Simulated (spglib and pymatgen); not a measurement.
## Be₄B: a form to analyse

Be$_{4}$B: tetragonal, a = 3.3570 Å, b = 3.3570 Å, c = 7.0065 Å, α = 90.00°, β = 90.00°, γ = 90.00°.

Task: Compute d for (123) and (213) and their interplanar angle.

Result: d(123) = 1.263 Å, d(213) = 1.263 Å, angle between normals 30.9°; both lie in the zone [1 1 -1].

Task: Give the spacings of the planes (3 0 -2) and (001) and the angle between them.

Result: d(3 0 -2) = 1.066 Å, d(001) = 7.007 Å, angle between normals 107.7°; both lie in the zone [0 -1 0].

Task: Give the spacings of the planes (0 -1 3) and (-1 2 3) and the angle between them.

Result: d(0 -1 3) = 1.917 Å, d(-1 2 3) = 1.263 Å, angle between normals 89.2°; both lie in the zone [-9 -3 -1].

Coordinates from mp-27757 of the Materials Project (computed, not measured). By spglib and pymatgen, symprec 0.01 Å.
